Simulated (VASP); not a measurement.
# NbCd3: convergence with the k-mesh and smearing, part 3 of 3

A convergence test on NbCd3: the k-mesh and smearing. The atoms are off their equilibrium sites, so that forces can be compared too. The series runs use PBEsol. The atoms of the start are displaced at random from the sites of a Pm-3m cell.

VASP 6.6.1; PBEsol; plane waves and PAW (Nb_sv, Cd).

Still holding for the runs below: This run has no spin polarisation. Its electron count is odd, so without a moment it is a metal by construction. The k-mesh is coarse for a metal.

So far. Step 14 (Smearing: ISMEAR = 0, SIGMA = 0.5): Against the run before the energy at zero width moves by -4.18 meV an atom and the pressure by +0.19 GPa, after 12 cycles in 9 s. The entropy term T·S comes to 58.95 meV an atom in size.

### 15. Smearing: ISMEAR = 1, SIGMA = 0.01

INCAR

```
SYSTEM = NbCd3
PREC = Accurate
ENCUT = 400
EDIFF = 1E-06
NELM = 100
ISMEAR = 1
SIGMA = 0.01
LREAL = .FALSE.
ALGO = Normal
GGA = PS
NBANDS = 30
LASPH = .TRUE.
LORBIT = 11
LWAVE = .FALSE.
LCHARG = .FALSE.
KPAR = 4
ISIF = 2
```

POSCAR

```
NbCd3
1.0
    4.2150000000      0.0000000000      0.0000000000
    0.0000000000      4.2150000000      0.0000000000
    0.0000000000      0.0000000000      4.2150000000
Nb Cd
1 3
Direct
    0.0091940000     -0.0036150000     -0.0189030000
   -0.0081650000      0.5029060000      0.4987420000
    0.5017500000     -0.0023330000      0.5085070000
    0.5089570000      0.4924370000     -0.0073160000
```

KPOINTS

```
Automatic mesh
0
Gamma
5 5 5
0 0 0
```

Potentials, in the order of the species: Nb_sv and Cd (PBE family, release 64).

Started as:

```sh
> mpirun -np 4 vasp_std
```

Output:

```text
[... set-up lines as in an earlier step ...]
 entering main loop
       N       E                     dE             d eps       ncg     rms          rms(c)
DAV:   1     0.397434595184E+03    0.39743E+03   -0.22765E+04  3780   0.138E+03
DAV:   2     0.235556450807E+01   -0.39508E+03   -0.38475E+03  4092   0.455E+02
DAV:   3    -0.143887105217E+02   -0.16744E+02   -0.16262E+02  5718   0.917E+01
DAV:   4    -0.149545220397E+02   -0.56581E+00   -0.56089E+00  5310   0.134E+01
[...]
DAV:  12    -0.140153501789E+02    0.80320E-05   -0.79234E-05  5028   0.512E-02    0.128E-02
DAV:  13    -0.140153518986E+02   -0.17196E-05   -0.50050E-06  3614   0.182E-02    0.367E-03
DAV:  14    -0.140153520062E+02   -0.10762E-06   -0.65848E-07  2356   0.621E-03
   1 F= -.14015352E+02 E0= -.14015225E+02  d E =-.380494E-03
```

Wall time 10 s (4 MPI ranks of Intel Xeon 6975P-C (Granite Rapids), shared host); peak memory 0.82 GiB.

OUTCAR, selected parts (step 15):

```text
  Total        0.7831852      0.7010044      0.7072154      0.0046253      0.0557604     -0.0890970
  in kB       16.7564627     14.9981816     15.1310673      0.0989596      1.1930100     -1.9062550
  external PRESSURE =      15.6285705 kB  Pullay stress =       0.0000000 kB

 POSITION                                       TOTAL-FORCE (eV/Angst)
 -----------------------------------------------------------------------------------
      0.03875      4.19976      4.13532        -0.155027      0.042618      0.828162
      4.18058      2.11975      2.10220         0.322372     -0.116986     -0.437211
      2.11488      4.20517      2.14336        -0.004612     -0.000713     -0.625912
      2.14525      2.07562      4.18416        -0.162733      0.075081      0.234962
 -----------------------------------------------------------------------------------
    total drift:                               -0.000261      0.000252      0.000381

  FREE ENERGIE OF THE ION-ELECTRON SYSTEM (eV)
  ---------------------------------------------------
  free  energy   TOTEN  =       -14.0153520062 eV

  energy  without entropy=      -14.0149715125  energy(sigma->0) =      -14.01522517

[... 2 parts as in an earlier step ...]

[... 1 further part left out ...]
[key lines of the parts left out:]
E-fermi :   4.9055
```

Against the first of the series the energy at zero width moves by +0.04 meV an atom while the pressure stays within 0.01 GPa, after 14 cycles in 10 s. The entropy term T·S comes to 0.10 meV an atom in size.

### 16. Smearing: ISMEAR = 1, SIGMA = 0.05

Changes to INCAR since step 15:

```diff
@@ -6,3 +6,3 @@
 ISMEAR = 1
-SIGMA = 0.01
+SIGMA = 0.05
 LREAL = .FALSE.
```

POSCAR is that of step 15.

KPOINTS is that of step 15.

Started as:

```sh
> mpirun -np 4 vasp_std
```

Output:

```text
[... set-up lines as in an earlier step ...]
 entering main loop
       N       E                     dE             d eps       ncg     rms          rms(c)
DAV:   1     0.397434189156E+03    0.39743E+03   -0.22765E+04  3780   0.138E+03
DAV:   2     0.235543224973E+01   -0.39508E+03   -0.38478E+03  4092   0.455E+02
DAV:   3    -0.143892652143E+02   -0.16745E+02   -0.16266E+02  5718   0.917E+01
DAV:   4    -0.149555913628E+02   -0.56633E+00   -0.56130E+00  5310   0.134E+01
[...]
DAV:  11    -0.140177538201E+02    0.45488E-04   -0.20405E-04  5330   0.915E-02    0.182E-02
DAV:  12    -0.140177575315E+02   -0.37114E-05   -0.10780E-05  4200   0.226E-02    0.520E-03
DAV:  13    -0.140177574474E+02    0.84103E-07   -0.50799E-07  2640   0.527E-03
   1 F= -.14017757E+02 E0= -.14016421E+02  d E =-.400944E-02
```

Elapsed: 9.4 s, on 4 MPI ranks; peak memory 0.82 GiB; 36 s of CPU time.

Parts of OUTCAR (step 16):

```text
  Total        0.7831807      0.6824896      0.7295775      0.0014168      0.0714188     -0.0964312
  in kB       16.7563651     14.6020508     15.6095112      0.0303126      1.5280247     -2.0631721
  external PRESSURE =      15.6559757 kB  Pullay stress =       0.0000000 kB

 POSITION                                       TOTAL-FORCE (eV/Angst)
 -----------------------------------------------------------------------------------
      0.03875      4.19976      4.13532        -0.158682      0.048534      0.829670
      4.18058      2.11975      2.10220         0.322608     -0.125777     -0.436915
      2.11488      4.20517      2.14336        -0.008532     -0.001528     -0.629766
      2.14525      2.07562      4.18416        -0.155394      0.078771      0.237011
 -----------------------------------------------------------------------------------
    total drift:                               -0.000257      0.000242      0.000289

  FREE ENERGIE OF THE ION-ELECTRON SYSTEM (eV)
  ---------------------------------------------------
  free  energy   TOTEN  =       -14.0177574474 eV

  energy  without entropy=      -14.0137480103  energy(sigma->0) =      -14.01642097

[... 2 parts as in an earlier step ...]

[... 1 further part left out ...]
[key lines of the parts left out:]
E-fermi :   4.9140
```

Against the run before the energy at zero width moves by -0.30 meV an atom while the pressure stays within 0.01 GPa, after 13 cycles in 9.4 s. The entropy term T·S comes to 1.00 meV an atom in size.

### 17. Smearing: ISMEAR = 1, SIGMA = 0.1

Changes to INCAR since step 16:

```diff
@@ -6,3 +6,3 @@
 ISMEAR = 1
-SIGMA = 0.05
+SIGMA = 0.1
 LREAL = .FALSE.
```

POSCAR is that of step 16.

KPOINTS is that of step 16.

Started as:

```sh
> mpirun -np 4 vasp_std
```

Output:

```text
[... set-up lines as in an earlier step ...]
 entering main loop
       N       E                     dE             d eps       ncg     rms          rms(c)
DAV:   1     0.397433134361E+03    0.39743E+03   -0.22765E+04  3780   0.138E+03
DAV:   2     0.235526024768E+01   -0.39508E+03   -0.38479E+03  4092   0.455E+02
DAV:   3    -0.143927369165E+02   -0.16748E+02   -0.16265E+02  5718   0.917E+01
DAV:   4    -0.149595362627E+02   -0.56680E+00   -0.56237E+00  5310   0.134E+01
[...]
DAV:  11    -0.140217499118E+02    0.32995E-04   -0.15934E-04  5328   0.827E-02    0.164E-02
DAV:  12    -0.140217530121E+02   -0.31004E-05   -0.84429E-06  3676   0.208E-02    0.505E-03
DAV:  13    -0.140217529074E+02    0.10476E-06   -0.58926E-07  2592   0.588E-03
   1 F= -.14021753E+02 E0= -.14019361E+02  d E =-.717546E-02
```

Wall time 9.4 s (4 MPI ranks); peak memory 0.82 GiB; 36 s of CPU time.

From OUTCAR (step 17):

```text
  Total        0.7687308      0.6712319      0.7388237      0.0022534      0.0730245     -0.0983563
  in kB       16.4472061     14.3611912     15.8073363      0.0482114      1.5623783     -2.1043604
  external PRESSURE =      15.5385779 kB  Pullay stress =       0.0000000 kB

 POSITION                                       TOTAL-FORCE (eV/Angst)
 -----------------------------------------------------------------------------------
      0.03875      4.19976      4.13532        -0.160236      0.049653      0.832385
      4.18058      2.11975      2.10220         0.322581     -0.132740     -0.433360
      2.11488      4.20517      2.14336        -0.004171     -0.001506     -0.636739
      2.14525      2.07562      4.18416        -0.158173      0.084593      0.237714
 -----------------------------------------------------------------------------------
    total drift:                               -0.000276      0.000247      0.000262

  FREE ENERGIE OF THE ION-ELECTRON SYSTEM (eV)
  ---------------------------------------------------
  free  energy   TOTEN  =       -14.0217529074 eV

  energy  without entropy=      -14.0145774496  energy(sigma->0) =      -14.01936109

[... 2 parts as in an earlier step ...]

[... 1 further part left out ...]
[key lines of the parts left out:]
E-fermi :   4.9167
```

Against the run before the energy at zero width moves by -0.74 meV an atom and the pressure by -0.01 GPa, after 13 cycles in 9.4 s. The entropy term T·S comes to 1.79 meV an atom in size.

### 18. Smearing: ISMEAR = 1, SIGMA = 0.2

Changes to INCAR since step 17:

```diff
@@ -6,3 +6,3 @@
 ISMEAR = 1
-SIGMA = 0.1
+SIGMA = 0.2
 LREAL = .FALSE.
```

POSCAR is that of step 17.

KPOINTS is that of step 17.

Started as:

```sh
> mpirun -np 4 vasp_std
```

Output:

```text
[... set-up lines as in an earlier step ...]
 entering main loop
       N       E                     dE             d eps       ncg     rms          rms(c)
DAV:   1     0.397431269747E+03    0.39743E+03   -0.22765E+04  3780   0.138E+03
DAV:   2     0.235504150123E+01   -0.39508E+03   -0.38477E+03  4092   0.455E+02
DAV:   3    -0.144003352543E+02   -0.16755E+02   -0.16273E+02  5718   0.917E+01
DAV:   4    -0.149674115595E+02   -0.56708E+00   -0.56274E+00  5310   0.134E+01
[...]
DAV:  11    -0.140283019901E+02    0.47443E-05   -0.47997E-05  5098   0.541E-02    0.142E-02
DAV:  12    -0.140283036494E+02   -0.16593E-05   -0.76275E-06  4132   0.192E-02    0.818E-03
DAV:  13    -0.140283038381E+02   -0.18875E-06   -0.52717E-07  2384   0.620E-03
   1 F= -.14028304E+02 E0= -.14024137E+02  d E =-.124997E-01
```

The job ended after 9.4 s (4 MPI ranks; peak memory 0.83 GiB).

OUTCAR, selected parts (step 18):

```text
  Total        0.7796583      0.6947163      0.7073668      0.0016339      0.0726108     -0.0991074
  in kB       16.6810019     14.8636460     15.1343058      0.0349579      1.5535284     -2.1204306
  external PRESSURE =      15.5596512 kB  Pullay stress =       0.0000000 kB

 POSITION                                       TOTAL-FORCE (eV/Angst)
 -----------------------------------------------------------------------------------
      0.03875      4.19976      4.13532        -0.161667      0.050017      0.825186
      4.18058      2.11975      2.10220         0.323717     -0.137253     -0.426311
      2.11488      4.20517      2.14336        -0.001208     -0.001443     -0.636908
      2.14525      2.07562      4.18416        -0.160842      0.088680      0.238032
 -----------------------------------------------------------------------------------
    total drift:                               -0.000288      0.000242      0.000176

  FREE ENERGIE OF THE ION-ELECTRON SYSTEM (eV)
  ---------------------------------------------------
  free  energy   TOTEN  =       -14.0283038381 eV

  energy  without entropy=      -14.0158041772  energy(sigma->0) =      -14.02413728

[... 2 parts as in an earlier step ...]

[... 1 further part left out ...]
[key lines of the parts left out:]
E-fermi :   4.9344
```

Against the run before the energy at zero width moves by -1.19 meV an atom while the pressure stays within 0.01 GPa, after 13 cycles in 9.4 s. The entropy term T·S comes to 3.12 meV an atom in size.

### 19. Smearing: ISMEAR = 1, SIGMA = 0.5

Changes to INCAR since step 18:

```diff
@@ -6,3 +6,3 @@
 ISMEAR = 1
-SIGMA = 0.2
+SIGMA = 0.5
 LREAL = .FALSE.
```

POSCAR is that of step 18.

KPOINTS is that of step 18.

Started as:

```sh
> mpirun -np 4 vasp_std
```

Output:

```text
[... set-up lines as in an earlier step ...]
 entering main loop
       N       E                     dE             d eps       ncg     rms          rms(c)
DAV:   1     0.397428106305E+03    0.39743E+03   -0.22765E+04  3780   0.138E+03
DAV:   2     0.236365511541E+01   -0.39506E+03   -0.38479E+03  4092   0.455E+02
DAV:   3    -0.144146020477E+02   -0.16778E+02   -0.16286E+02  5718   0.917E+01
DAV:   4    -0.149807533165E+02   -0.56615E+00   -0.56197E+00  5310   0.134E+01
[...]
DAV:  10    -0.140363901618E+02    0.22303E-05   -0.79142E-04  4454   0.203E-01    0.418E-02
DAV:  11    -0.140363929790E+02   -0.28172E-05   -0.31856E-05  5056   0.462E-02    0.120E-02
DAV:  12    -0.140363938298E+02   -0.85076E-06   -0.46621E-06  3826   0.173E-02
   1 F= -.14036394E+02 E0= -.14040887E+02  d E =0.134795E-01
```

Run time: 9.4 s. Hardware: 4 MPI ranks; peak memory 0.81 GiB.

From OUTCAR (step 19):

```text
  Total        0.7309596      0.6504654      0.6713204      0.0022122      0.0725287     -0.1015013
  in kB       15.6390816     13.9168862     14.3630836      0.0473306      1.5517704     -2.1716470
  external PRESSURE =      14.6396838 kB  Pullay stress =       0.0000000 kB

 POSITION                                       TOTAL-FORCE (eV/Angst)
 -----------------------------------------------------------------------------------
      0.03875      4.19976      4.13532        -0.162781      0.049504      0.813690
      4.18058      2.11975      2.10220         0.327750     -0.138885     -0.418214
      2.11488      4.20517      2.14336        -0.001248     -0.001568     -0.632660
      2.14525      2.07562      4.18416        -0.163721      0.090949      0.237185
 -----------------------------------------------------------------------------------
    total drift:                               -0.000313      0.000216     -0.000610

  FREE ENERGIE OF THE ION-ELECTRON SYSTEM (eV)
  ---------------------------------------------------
  free  energy   TOTEN  =       -14.0363938298 eV

  energy  without entropy=      -14.0498733448  energy(sigma->0) =      -14.04088700

[... 2 parts as in an earlier step ...]

[... 1 further part left out ...]
[key lines of the parts left out:]
E-fermi :   5.0237
```

Against the run before the energy at zero width moves by -4.19 meV an atom and the pressure by -0.09 GPa, after 12 cycles in 9.4 s. The entropy term T·S comes to 3.37 meV an atom in size.

### 20. Smearing: ISMEAR = -5

Changes to INCAR since step 19:

```diff
@@ -5,4 +5,4 @@
 NELM = 100
-ISMEAR = 1
-SIGMA = 0.5
+ISMEAR = -5
+SIGMA = 0.05
 LREAL = .FALSE.
```

POSCAR is that of step 19.

KPOINTS is that of step 19.

Started as:

```sh
> mpirun -np 4 vasp_std
```

Output:

```text
[... set-up lines as in an earlier step ...]
 entering main loop
       N       E                     dE             d eps       ncg     rms          rms(c)
DAV:   1     0.397397793406E+03    0.39740E+03   -0.22765E+04  3780   0.138E+03
DAV:   2     0.237521712632E+01   -0.39502E+03   -0.38469E+03  4092   0.455E+02
DAV:   3    -0.144285915413E+02   -0.16804E+02   -0.16320E+02  5718   0.917E+01
DAV:   4    -0.149942146682E+02   -0.56562E+00   -0.56125E+00  5310   0.134E+01
[...]
DAV:  11    -0.140422905825E+02   -0.59537E-05   -0.43368E-05  4994   0.561E-02    0.134E-02
DAV:  12    -0.140422961643E+02   -0.55818E-05   -0.51434E-06  3608   0.161E-02    0.472E-03
DAV:  13    -0.140422969352E+02   -0.77093E-06   -0.56763E-07  2498   0.591E-03
   1 F= -.14042297E+02 E0= -.14042297E+02  d E =0.000000E+00
 -----------------------------------------------------------------------------
|                                                                             |
|           W    W    AA    RRRRR   N    N  II  N    N   GGGG   !!!           |
|           W    W   A  A   R    R  NN   N  II  NN   N  G    G  !!!           |
|           W    W  A    A  R    R  N N  N  II  N N  N  G       !!!           |
|           W WW W  AAAAAA  RRRRR   N  N N  II  N  N N  G  GGG   !            |
|           WW  WW  A    A  R   R   N   NN  II  N   NN  G    G                |
|           W    W  A    A  R    R  N    N  II  N    N   GGGG   !!!           |
|                                                                             |
|     Tetrahedron method does not include variations of the Fermi             |
|     occupations, so forces and stress will be inaccurate. We suggest        |
|     using a different smearing scheme ISMEAR = 1 or 2 for metals in         |
|     relaxations.                                                            |
|                                                                             |
 -----------------------------------------------------------------------------
```

It took 10 s on 4 MPI ranks; peak memory 0.84 GiB; 36 s of CPU time.

OUTCAR, selected parts (step 20):

```text
  Total        0.7368236      0.6887917      0.5837058      0.0166501      0.0727256     -0.1167744
  in kB       15.7645432     14.7368871     12.4885458      0.3562329      1.5559844     -2.4984210
  external PRESSURE =      14.3299921 kB  Pullay stress =       0.0000000 kB

 POSITION                                       TOTAL-FORCE (eV/Angst)
 -----------------------------------------------------------------------------------
      0.03875      4.19976      4.13532        -0.171921      0.050623      0.820012
      4.18058      2.11975      2.10220         0.331480     -0.129817     -0.428174
      2.11488      4.20517      2.14336        -0.008480     -0.002850     -0.618503
      2.14525      2.07562      4.18416        -0.151079      0.082045      0.226665
 -----------------------------------------------------------------------------------
    total drift:                               -0.000302      0.000251      0.000263

  FREE ENERGIE OF THE ION-ELECTRON SYSTEM (eV)
  ---------------------------------------------------
  free  energy   TOTEN  =       -14.0422969352 eV

  energy  without entropy=      -14.0422969352  energy(sigma->0) =      -14.04229694

[... 2 parts as in an earlier step ...]

[... 1 further part left out ...]
[key lines of the parts left out:]
E-fermi :   5.0887
```

With tetrahedra the forces and stress of a metal are not exact derivatives of the energy.

Against the first of the series the energy at zero width moves by -6.73 meV an atom and the pressure by -0.13 GPa, after 13 cycles in 10 s.

### 21. The smearing series as a table

This step: convergence of PBEsol results with the smearing; plane waves and PAW (VASP 6.6.1).

Derived from the runs above.

One cell and one 5×5×5 mesh. Free energy against width, by row:

```csv
Gaussian width σ (eV),free energy less that at the narrowest width (meV/atom)
0.01,0
0.05,-1.72
0.1,-4.41
0.2,-10.75
0.5,-37.5
```

Differences are taken from the run with ISMEAR = 0, SIGMA = 0.01. Results of the series, by row:

```csv
setting,status,energy less the reference (meV/atom),pressure (GPa),largest force difference (meV/Å),SCF cycles,wall time (s)
"ISMEAR = 0, SIGMA = 0.01",converged,0,1.561,0,13,10.2
"ISMEAR = 0, SIGMA = 0.05",converged,-0.6189,1.569,12.08,13,9.8
"ISMEAR = 0, SIGMA = 0.1",converged,-1.708,1.575,17.52,13,9.4
"ISMEAR = 0, SIGMA = 0.2",converged,-4,1.607,20.5,13,9.6
"ISMEAR = 0, SIGMA = 0.5",converged,-8.184,1.792,23,12,9
"ISMEAR = 1, SIGMA = 0.01",converged,0.04051,1.563,3.376,14,10
"ISMEAR = 1, SIGMA = 0.05",converged,-0.2584,1.566,7.613,13,9.4
"ISMEAR = 1, SIGMA = 0.1",converged,-0.9935,1.554,14.58,13,9.4
"ISMEAR = 1, SIGMA = 0.2",converged,-2.188,1.556,19.09,13,9.4
"ISMEAR = 1, SIGMA = 0.5",converged,-6.375,1.464,20.72,12,9.4
ISMEAR = -5,converged,-6.727,1.433,15.5,13,10
```

### 22. Outcome

- k-mesh from which the energy stays within 10 meV/atom of the reference: 4 4 4
- k-mesh from which the energy stays within 1 meV/atom of the reference: none before the reference itself
- k-mesh from which the pressure stays within 0.2 GPa of the reference: 3 3 3
- spread of the pressure over the k-mesh: 0.471 GPa
- spread of the energy over the k-mesh: 31.5 meV/atom
- spread of the pressure over the smearing: 0.359 GPa
- spread of the energy over the smearing: 8.22 meV/atom

**Reading.** No run before the reference (10 10 10) settles within 1 meV an atom of it; the nearest step is off by +1.2 meV an atom, +0.01 GPa, 2.3 meV/Å in forces. The pressure holds within 0.2 GPa from 3 3 3 on. The energy swings above and below the reference, since the sum over k-points is not variational. A metal's Fermi surface slows this convergence. The usual rule keeps the entropy term T·S under 1 meV an atom, which holds up to a width of 0.01 eV for Gaussian and 0.01 eV for first-order Methfessel-Paxton. That rule is made for Methfessel-Paxton; with the other schemes the zero-width estimate is the energy to use. Farthest in energy from the narrowest smearing lies ISMEAR = 0, SIGMA = 0.5 (-8.2 meV an atom, +0.23 GPa, 23.0 meV/Å in forces). On a fixed mesh a narrow width is not the exact answer for a metal: it samples the Fermi surface more noisily. Differences are taken from the run with 10 10 10, which is itself not the exact limit.

[Lines on the potential files, build, host, timing and source positions are cut from VASP's logs without a mark.]

[Logs are printed without paths, hosts, clocks, repeated set-up lines and the standing remarks that a program may print on its own settings, such as how far it seeks lower states.]

[Hosts, paths, dates, database ids (printed as entryN), source tags and the programs' standing remarks are cut or masked in the printed files.]

[A measured line is paired with the nearest computed mode of its activity, which favours agreement.]

[In band tables of VASP the shares of atoms and orbitals are scaled to a sum of 1 inside the atoms' spheres.]
